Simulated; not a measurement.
# 2H-TaOS monolayer in a perpendicular field

Aim: how the 2H-TaOS monolayer screens a field along its normal, and what the field does to its bands. A positive field points along +c.

Program: an electronic-structure code. Level of theory: plane-wave DFT, PBE-D3(BJ), built-in PAW. Results are calculated unless marked as measured.

**1. The starting structure**

The cell holds 3 atoms: 1 S, 1 Ta and 1 O. Its edges and angles: a = 3.182 Å, b = 3.182 Å, c = 37.168 Å, α = 90.0°, β = 90.0°, γ = 120.0°. Vacuum lies along c.

Coordinates:

```cif
data_structure
_symmetry_space_group_name_H-M 'P 1'
_symmetry_Int_Tables_number 1
_cell_length_a 3.1821
_cell_length_b 3.1821
_cell_length_c 37.1682
_cell_angle_alpha 90.000
_cell_angle_beta 90.000
_cell_angle_gamma 120.000
_cell_volume 325.93
loop_
_atom_site_label
_atom_site_type_symbol
_atom_site_fract_x
_atom_site_fract_y
_atom_site_fract_z
_atom_site_occupancy
S1 S 0.33333 0.66667 0.45873 1
Ta2 Ta 0.00000 0.00000 0.50822 1
O3 O 0.33333 0.66667 0.54127 1
```

**2. Relaxation**

The starting cell is a guess, so the in-plane lattice and the atoms are relaxed first, with the slab cut off from its images along the normal.

input.yaml reads:

```yaml
crystal:
  lattice:
    - [3.18206, 0.0, 0.0]
    - [-1.59103, 2.7557447964, 0.0]
    - [0.0, 0.0, 37.1681768083]
  atoms:
    - { symbol: S, position: [0.3333333333, 0.6666666667, 0.4587257559] }
    - { symbol: Ta, position: [0.0, 0.0, 0.5082248511], spin: 1.0 }
    - { symbol: O, position: [0.3333333333, 0.6666666667, 0.5412742441] }
  periodic: [true, true, false]
magnetization:
  spin_polarized: true
kpoints:
  mp_grid: { grid: [12, 12, 1] }
hamiltonian:
  xc: pbe
  dispersion: d3bj
scf:
  occupations: { method: fermi_dirac, width: 0.05 }
  convergence: { dr2_threshold: 1.0e-09 }
relax:
  f_tol: 0.004
  max_steps: 90
  cell: {}
output:
  write_potential: true
  write_density: true
  volumetric_format: npy
```

Launch:

```sh
$ dft run input.yaml --threads 2 --pin off --max-ram 3072MiB --backend cpu --events-out ev --progress --plain --runs-dir out
```

Numbers of over 12 decimals in the logs are rounded to 6 here.

What it wrote:

```text
Warning: relax.cell: scf.convergence.dr2_threshold = 1e-9 eV is looser than the 1.75667431572e-10 eV advised for a relaxation that steers and ends on the stress (1e-10 eV for each atom of the cell: 3, times the square of relax.cell.stress_2d_tol = 0.05 N/m over 13.1 Å (the atoms' height at the walk's start and 5 Å past either face), 3.826e-2 GPa, over a crystal's default 0.05). What an SCF threshold leaves in a stress goes as its square root, and in the free energy as the threshold itself, and one threshold admits the most on a small cell: [figures from the program's tests cut] Set scf.convergence.dr2_threshold to 1.75667431572e-10 eV or tighter. [rest of the remark cut]
Engine: dft, aarch64-unknown-linux-gnu
Pseudopotentials: kind: paw
Pseudopotential: S, paw, valence charge 6, recommended cutoff 420 eV (normal), S.paw
Pseudopotential: Ta, paw, valence charge 13, recommended cutoff 420 eV (normal), Ta.paw
Pseudopotential: O, paw, valence charge 6, recommended cutoff 420 eV (normal), O.paw
Functional definition: PBE
  parameter kappa = 0.804
  parameter beta = 0.066725
  exchange = pbe_x(kappa = kappa, mu = beta*pi^2/3)
  correlation = pbe_c(beta = beta)
Crystal: 3 atoms, lattice volume = 325.926 Å³
Basis set: ecut = 420 eV, 6413 PW (Γ), exchange–correlation on 48×48×500 points (8 copies of the dense FFT grid, shifted against one another)
Bands: 17, of which v1, the nominal top of the filled ones, is band 13 counted from 1 (12 counted from 0)
Symmetry: 6 space group operations
Space group: P3m1 (ITA 156), of the structure as read, at distance tolerance 6.9e-5 Å
Magnetic group: BNS 156.49 (UNI 1279), of the structure as read, at distance tolerance 6.9e-5 Å
k-points: 19 of 144 (time reversal used)
Non-local potential: S, projectors of the file, l = 0: 2, l = 1: 2, l = 2: 2
Non-local potential: Ta, projectors of the file, l = 0: 3, l = 1: 2, l = 2: 2, l = 3: 1
Non-local potential: O, projectors of the file, l = 0: 2, l = 1: 2, l = 2: 1
PAW form: soft (Blöchl's): semilocal exchange-correlation on the pseudo side does not see the compensation charge
PAW one-centre angular grid: S, 110 points (default); XC on 64 Gauss nodes
PAW one-centre angular grid: Ta, 590 points (default); XC on 64 Gauss nodes
PAW one-centre angular grid: O, 110 points (default); XC on 64 Gauss nodes
Initial density: superposition of atomic densities (neutral atoms: chi_scale 0, normalization atom)
Starting moments: Σ|m| = 1 μB on 1 of 3 sites
Initial wavefunctions: pseudopotential atomic-orbital guess
Functional: x = pbe(κ = 0.804, μ = 0.219515), c = pbe(β = 0.066725)
SCF iter   1: F=—  HF=-11405.838777 eV  |F-HF|=—  |Δ(HF+E_count)|=         —  Δρ=2.21e-2 (↑2.21e-2 ↓2.04e-2)  dr2=7.64e0  dr2_m=3.53e-2  M=0.766 μB ∫|m|=0.808 μB  β_m=0.30  ethr=3.10e-3  ⟨swp⟩=14.5  Hψ=6040  notcnv=0
Mixer restart at iter 1: flushing history
preconditioner: auto → LDOS  [metal: Δε(μ)=0.070 eV  Ē_g=8.615 eV  σ=0.050 eV  W_gap=0.33  n_scr=20 (ndim 8)  ℏωp=8.0 eV  f_vac=0.813  D(μ)=1.68/eV (n_scr^D=10)]
spin=Collinear: LDOS preconditioning applied to the charge; magnetization (m = ρ↑ − ρ↓) channel mixes plain (no charge-response kernel on spin).
SCF iter   2: F=—  HF=-11404.751724 eV  |F-HF|=—  |Δ(HF+E_count)|=    1.09e0  Δρ=1.31e-2 (↑1.31e-2 ↓1.19e-2)  dr2=2.97e0  dr2_m=1.75e-2  M=0.772 μB ∫|m|=0.807 μB  β_m=0.51  ethr=3.10e-3  ⟨swp⟩=3.4  Hψ=1728  notcnv=0
SCF iter   3: F=—  HF=-11404.208540 eV  |F-HF|=—  |Δ(HF+E_count)|=   5.43e-1  Δρ=2.72e-3 (↑2.44e-3 ↓2.72e-3)  dr2=5.23e-2  dr2_m=2.33e-3  M=0.752 μB ∫|m|=0.776 μB  β_m=0.60  ethr=3.10e-3  ⟨swp⟩=4.2  Hψ=1614  notcnv=0
SCF iter   4: F=—  HF=-11404.225589 eV  |F-HF|=—  |Δ(HF+E_count)|=         —  Δρ=1.15e-3 (↑1.15e-3 ↓9.51e-4)  dr2=6.80e-3  dr2_m=1.54e-3  M=0.733 μB ∫|m|=0.746 μB  β_m=0.60  ethr=2.09e-4  ⟨swp⟩=3.7  Hψ=1872  notcnv=0
SCF iter   5: F=—  HF=-11404.227411 eV  |F-HF|=—  |Δ(HF+E_count)|=   1.82e-3  Δρ=4.99e-4 (↑4.79e-4 ↓4.99e-4)  dr2=9.06e-4  dr2_m=4.60e-4  M=0.734 μB ∫|m|=0.746 μB  β_m=0.80  ethr=2.72e-5  ⟨swp⟩=3.2  Hψ=1252  notcnv=0
SCF iter   6: F=—  HF=-11404.228478 eV  |F-HF|=—  |Δ(HF+E_count)|=   1.07e-3  Δρ=1.35e-4 (↑1.35e-4 ↓1.05e-4)  dr2=6.00e-5  dr2_m=2.40e-5  M=0.737 μB ∫|m|=0.748 μB  β_m=0.82  ethr=3.62e-6  ⟨swp⟩=3.4  Hψ=1364  notcnv=0
SCF iter   7: F=—  HF=-11404.228593 eV  |F-HF|=—  |Δ(HF+E_count)|=   1.16e-4  Δρ=4.45e-5 (↑3.52e-5 ↓4.45e-5)  dr2=1.01e-5  dr2_m=2.57e-6  M=0.738 μB ∫|m|=0.749 μB  β_m=0.84  ethr=2.40e-7  ⟨swp⟩=3.4  Hψ=1500  notcnv=0
SCF iter   8: F=—  HF=-11404.228619 eV  |F-HF|=—  |Δ(HF+E_count)|=   2.58e-5  Δρ=9.74e-6 (↑9.74e-6 ↓7.80e-6)  dr2=7.00e-7  dr2_m=1.48e-7  M=0.738 μB ∫|m|=0.749 μB  β_m=0.86  ethr=4.05e-8  ⟨swp⟩=3.2  Hψ=1266  notcnv=0
SCF iter   9: F=—  HF=-11404.228621 eV  |F-HF|=—  |Δ(HF+E_count)|=   1.83e-6  Δρ=4.11e-6 (↑3.44e-6 ↓4.11e-6)  dr2=3.87e-7  dr2_m=2.41e-8  M=0.739 μB ∫|m|=0.749 μB  β_m=0.75  ethr=2.80e-9  ⟨swp⟩=3.6  Hψ=1432  notcnv=0
SCF iter  10: F=—  HF=-11404.228621 eV  |F-HF|=—  |Δ(HF+E_count)|=   5.22e-8  Δρ=2.02e-6 (↑1.57e-6 ↓2.02e-6)  dr2=1.17e-8  dr2_m=7.98e-9  M=0.739 μB ∫|m|=0.749 μB  β_m=0.86  ethr=1.55e-9  ⟨swp⟩=2.5  Hψ=982  notcnv=0
SCF iter  11: F=—  HF=-11404.228621 eV  |F-HF|=—  |Δ(HF+E_count)|=   2.09e-7  Δρ=5.39e-7 (↑5.03e-7 ↓5.39e-7)  dr2=7.36e-10  dr2_m=6.55e-10  M=0.739 μB ∫|m|=0.750 μB  β_m=0.89  ethr=4.67e-11  ⟨swp⟩=3.7  Hψ=1571  notcnv=0
SCF iter  12: F=-11404.228621 eV  HF=-11404.228621 eV  |F-HF|=3.98e-9  |Δ(HF+E_count)|=   7.34e-9  Δρ=1.85e-7 (↑1.44e-7 ↓1.85e-7)  dr2=2.60e-10  dr2_m=4.57e-11  M=0.739 μB ∫|m|=0.750 μB  ethr=2.94e-12  ⟨swp⟩=9.4  Hψ=5420  notcnv=0
SCF 1 converged in 12 iterations: F = -11404.228621 eV  dr2 = 2.60e-10
  greatest PAW one-centre occupation: 0.999 electrons in one spin orbital (limit 2), on the Ta atom at site 1 (counted from 0), in its partial waves of l = 0
relax step   1: F+E_penalty+E_count = -11404.22862105 eV  Δ(F+E_penalty+E_count) = +0.000e0 eV  max|allowed force component| = 2.957e0 eV/Å  Δτ_max = 0.0000 Å  P = -7.258 N/m  Ω = 325.926 Å³  fix = [c, alpha, beta]  reactions: c -0.000 N/m  (12 SCF iters, accepted)
Crystal: 3 atoms, lattice volume = 323.775 Å³
Basis set: ecut = 420 eV, 6317 PW (Γ), exchange–correlation on 48×48×500 points (8 copies of the dense FFT grid, shifted against one another)
Initial density: handed on by an earlier stage of this run
Starting moments: Σ|m| = 1 μB on 1 of 3 sites; this step starts from the density that it was given
Initial wavefunctions: those handed on with the density
[...]
SCF iter   9: F=-11404.815973 eV  HF=-11404.815973 eV  |F-HF|=6.33e-9  |Δ(HF+E_count)|=   2.20e-8  Δρ=8.71e-8 (↑7.88e-8 ↓8.71e-8)  dr2=4.38e-11  dr2_m=7.84e-12  M=0.586 μB ∫|m|=0.594 μB  ethr=1.35e-12  ⟨swp⟩=9.1  Hψ=5334  notcnv=0
SCF 3 converged in 9 iterations: F = -11404.815973 eV  dr2 = 4.38e-11
relax step   3: F+E_penalty+E_count = -11404.81597308 eV  Δ(F+E_penalty+E_count) = -3.230e-2 eV  max|allowed force component| = 7.956e-2 eV/Å  Δτ_max = 0.0353 Å  P = +0.128 N/m  Ω = 315.614 Å³  energy of the carried Pulay correction = +2.712e-3 eV  fix = [c, alpha, beta]  reactions: c +0.000 N/m  (9 SCF iters, accepted)
[...]
relax step   4: F+E_penalty+E_count = -11404.81620719 eV  Δ(F+E_penalty+E_count) = -2.341e-4 eV  max|allowed force component| = 5.281e-3 eV/Å  Δτ_max = 0.0048 Å  P = +0.024 N/m  Ω = 316.274 Å³  energy of the carried Pulay correction = +2.535e-3 eV  fix = [c, alpha, beta]  reactions: c +0.000 N/m  (7 SCF iters, accepted)
[...]
relax step   5: F+E_penalty+E_count = -11404.81619305 eV  Δ(F+E_penalty+E_count) = +1.413e-5 eV  max|allowed force component| = 9.617e-4 eV/Å  Δτ_max = 0.0002 Å  P = -0.006 N/m  Ω = 316.333 Å³  energy of the carried Pulay correction = +2.520e-3 eV  fix = [c, alpha, beta]  reactions: c -0.000 N/m  (6 SCF iters, accepted)
[...]
relax step   6: F+E_penalty+E_count = -11404.81415479 eV  Δ(F+E_penalty+E_count) = +2.038e-3 eV  max|allowed force component| = 1.293e-3 eV/Å  Δτ_max = 0.0000 Å  P = -0.060 N/m  Ω = 316.333 Å³  fix = [c, alpha, beta]  reactions: c -0.000 N/m  stress off target by 5.98e-2 N/m on what of the cell is left free  SCF on the basis re-selected at this cell (its energy is not comparable with the rows above)  (6 SCF iters)
[...]
relax step   7: F+E_penalty+E_count = -11404.81420419 eV  Δ(F+E_penalty+E_count) = -4.940e-5 eV  max|allowed force component| = 5.609e-4 eV/Å  Δτ_max = 0.0002 Å  P = -0.002 N/m  Ω = 316.176 Å³  energy of the carried Pulay correction = +4.141e-5 eV  fix = [c, alpha, beta]  reactions: c -0.000 N/m  (6 SCF iters, accepted)
iter 1 solved again at ethr=3.26e-7 eV; its pass at ethr=3.10e-3 eV (dr2=8.15e-5 eV) is discarded
SCF iter   1: F=—  HF=-11404.814276 eV  |F-HF|=—  |Δ(HF+E_count)|=         —  Δρ=6.43e-7 (↑6.43e-7 ↓6.27e-7)  dr2=3.28e-9  dr2_m=5.27e-11  M=0.582 μB ∫|m|=0.590 μB  β_m=0.65  ethr=3.26e-7  ⟨swp⟩=6.7  Hψ=9701  notcnv=0
eigensolver tolerance schedule: the retry pair's looser diagonalisation over-reported the residual by 24858.59 of it (diagonalisation noise at an unbounded share of the residual, at the tolerance the schedule requests for it); recorded, not acted on — ethr = c·dr2/N_el stays at c = 1.0e-1
preconditioner: auto → LDOS  [metal: Δε(μ)=0.076 eV  Ē_g=10.330 eV  σ=0.050 eV  W_gap=0.36  n_scr=18 (ndim 8)  ℏωp=8.6 eV  f_vac=0.828  D(μ)=1.97/eV (n_scr^D=12)]
spin=Collinear: LDOS preconditioning applied to the charge; magnetization (m = ρ↑ − ρ↓) channel mixes plain (no charge-response kernel on spin).
SCF iter   2: F=—  HF=-11404.814162 eV  |F-HF|=—  |Δ(HF+E_count)|=   1.14e-4  Δρ=3.88e-7 (↑3.88e-7 ↓3.79e-7)  dr2=3.66e-9  dr2_m=1.56e-11  M=0.582 μB ∫|m|=0.590 μB  β_m=0.30  ethr=1.31e-11  ⟨swp⟩=6.8  Hψ=2830  notcnv=0
SCF iter   3: F=—  HF=-11404.814162 eV  |F-HF|=—  |Δ(HF+E_count)|=  6.51e-10  Δρ=2.95e-7 (↑2.95e-7 ↓2.86e-7)  dr2=7.77e-10  dr2_m=9.86e-12  M=0.582 μB ∫|m|=0.590 μB  β_m=0.65  ethr=1.31e-11  ⟨swp⟩=2.6  Hψ=837  notcnv=0
SCF iter   4: F=-11404.814162 eV  HF=-11404.814162 eV  |F-HF|=7.71e-10  |Δ(HF+E_count)|=   2.18e-9  Δρ=1.39e-7 (↑1.33e-7 ↓1.39e-7)  dr2=3.06e-10  dr2_m=2.79e-12  M=0.582 μB ∫|m|=0.590 μB  ethr=3.11e-12  ⟨swp⟩=13.0  Hψ=6010  notcnv=0
SCF 8 converged in 4 iterations: F = -11404.814162 eV  dr2 = 3.06e-10
relax step   8: F+E_penalty+E_count = -11404.81416203 eV  Δ(F+E_penalty+E_count) = +4.217e-5 eV  max|allowed force component| = 5.642e-4 eV/Å  Δτ_max = 0.0000 Å  P = -0.003 N/m  Ω = 316.176 Å³  fix = [c, alpha, beta]  reactions: c -0.000 N/m  stress off target by 2.78e-3 N/m on what of the cell is left free  SCF on the basis re-selected at this cell (its energy is not comparable with the rows above)  (4 SCF iters)
basis re-selected at this cell: Δ(F+E_penalty+E_count) = +4.217e-5 eV, ΔP = -0.001 N/m vs the last step (what re-selecting the basis moved, of the pressure what is left beyond the Pulay correction that the steps carried, after the strain that the cell walked since its last selection, with what the two solves' SCF thresholds leave and, on support functions, any second-order correction that the steps lacked; it is no m [...]
WARN: The output density's exchange-correlation potential varies sharply where the density is thin. Do not read a vacuum level from v_tot or v_xc, or from such a field of the output density. On a cell that repeats whose density bears no net charge and no dipole along the vacuum's axis use v_es (v_loc + v_h of the components); under efield.dipole_correction with no amplitude use v_es + v_field, which holds any externa [...]
SCF converged after 4 iterations
Magnetization: 0.5816 μB (12.7908 up, 12.2092 down)
Absolute magnetization: 0.5897 μB (∫|ρ↑−ρ↓|, with the PAW one-centre terms)
Spin contamination: 0.0019 ħ² per cell (⟨S²⟩ above its minimum at these occupations)
Per-site moments (μB) at R_I (Å): [(0.015862, 1.014418), (0.178807, 0.868070), (0.062060, 0.868070)]
Free energy (F): -11404.814162 eV
Harris-Foulkes:  -11404.814162 eV  (|F-HF|=7.71e-10)
Internal energy: -11404.798162 eV  (E = F + TS)
E sigma→0 (E₀):  -11404.806162 eV
Entropy (-TS):   -0.016000 eV (-5.333 meV/atom)
Fermi energy:    -5.768168 eV
--- Per-component energies (eV) ---
  E_band       = -603.772653
  E_kinetic    = 648.105689
  E_local      = -54659.254747  (includes V_loc(G=0)·N_el)
  E_nonlocal   = 90.734556
  E_hartree    = 26928.069169
  E_xc         = -389.636654
  E_vxc        = -385.966239  (∫ρ·V_xc dr)
  E_paw        = -9154.829764  (= ΣΔE_a)
  E_vpaw       = -153.534429  (= ΣTr[D̂ρ^β])
  E_aug_tail   = 0.002611  (compensation charges beyond the density's cutoff)
  E_ewald      = 25132.660516
  E_disp       = -0.649538  (pairwise vdW)
  E_smearing   = -0.016000  (= −TS)
  E_closure    = 0.000000  (closes the sum)
  Σ components = -11404.814162   (vs F -11404.814162, Δ=0.00e0)
--- Forces (eV/Å), atoms counted from 1 ---
  atom   1  S     -0.00000000    -0.00000000    -0.00026260
  atom   2  Ta    -0.00000000    -0.00000000     0.00056620
  atom   3  O      0.00000000    -0.00000000    -0.00029775
  max |Σ_I F_I| component: 5.85e-6 eV/Å
--- 2D stress c σ (N/m, compression-positive) ---
       -0.002780       0.000000      -0.000000
       -0.000000      -0.002780      -0.000000
       -0.000000      -0.000000      -0.000000
  P = ½ c Tr σ = -0.0028 N/m
--- Band table (eV; the first three rows and the last of 38) ---
  k-point 0 ↑: bands = [... 9 lower, -8.4721, -7.1166, -7.1166, -4.6546, -2.3446, -2.3446, -2.2462, -2.2043]
  k-point 1 ↑: bands = [... 9 lower, -8.4194, -7.4387, -7.2113, -4.7764, -2.5692, -2.4289, -2.4047, -1.9515]
  k-point 2 ↑: bands = [... 9 lower, -8.6112, -7.8943, -7.4035, -5.2704, -2.7872, -2.4997, -2.2644, -1.4381]
  k-point 18 ↓: bands = [... 9 lower, -10.2056, -9.3330, -7.9406, -5.4116, -3.0426, -1.3994, -0.3497, -0.2102]
  the weakly bound empty levels are not read free of the cell's end (no_gap_told)
--- Relaxed structure (6 steps of the walk, 6 accepted, 2 SCFs on fresh bases) ---
  F+E_penalty+E_count = -11404.81416203 eV   max|allowed force component| = 5.642e-4 eV/Å   (the final SCF, on the basis selected at the relaxed cell)
  cell:  # Å, volume = 316.1763 Å³
    - [3.134106, 0, 0]
    - [-1.567053, 2.714215, 0]
    - [0, 0, 37.1681768083]
  atoms:
    - { symbol: S, position: [0.333333, 0.666667, 0.463235] }
    - { symbol: Ta, position: [-2.378133740502575e-19, -3.7007434155248937e-17, 0.508041] }
    - { symbol: O, position: [0.333333, 0.666667, 0.536948] }
```

Wall time 81 s (2 threads of Arm Neoverse V2, shared host); peak memory 0.63 GiB; 2.7 min of CPU time.

The steps of the relaxation:

```csv
step,energy less that of the first step (eV),largest force component (eV/Å),volume (Å³)
1,0.0000,2.9568,325.93
2,-0.5551,0.8266,323.77
3,-0.5874,0.0796,315.61
4,-0.5876,0.0053,316.27
5,-0.5876,0.0010,316.33
6*,-0.5855,0.0013,316.33
7,-0.5856,0.0006,316.18
8*,-0.5855,0.0006,316.18
```

Relaxation steps marked * repeat the geometry before them on a plane-wave basis chosen anew for their cell, so energy and pressure can jump there.

The run keeps the 6 symmetry operations that it works with, so distortions that break them were not tested.

```csv
cell as run,before,after,change
a (Å),3.182,3.134,-1.5 %
b (Å),3.182,3.134,-1.5 %
```

The atoms that moved most (Å, along periodic axes as changes of fractional coordinates times the final cell, across vacuum about the mean position):

```csv
atom,dx,dy,dz,length
S1,0.000,0.000,0.168,0.168
O3,0.000,0.000,-0.161,0.161
Ta2,0.000,0.000,-0.007,0.007
```

Final coordinates:

```xyz
3
Lattice="3.1341 0.0000 0.0000 -1.5671 2.7142 0.0000 0.0000 0.0000 37.1682" Properties=species:S:1:pos:R:3
S     0.0000    1.8095   17.2176
Ta    0.0000    0.0000   18.8830
O     0.0000    1.8095   19.9574
```

Numbers from this step:

```
energy at zero smearing : -11404.8062 eV
total moment            : 0.5816 μB
site moments            : 0.01586, 0.1788, 0.06206 μB
```

Site moment by atom:

```csv
atom,site moment (μB)
S1,0.016
Ta2,0.179
O3,0.062
```

The lattice constant a goes from 3.182 to 3.134 Å.

[end of part 1 of 2]

[Logs are printed without paths, hosts, clocks, repeated set-up lines and the standing remarks that a program may print on its own settings, such as how far it seeks lower states.]

[Hosts, paths, dates, database ids (printed as entryN), source tags and the programs' standing remarks are cut or masked in the printed files.]

[Maps of the electrostatic potential energy from the program leave out the sawtooth potential of an applied field or a dipole correction, so their vacuum need not be flat; planar profiles and work functions include it.]
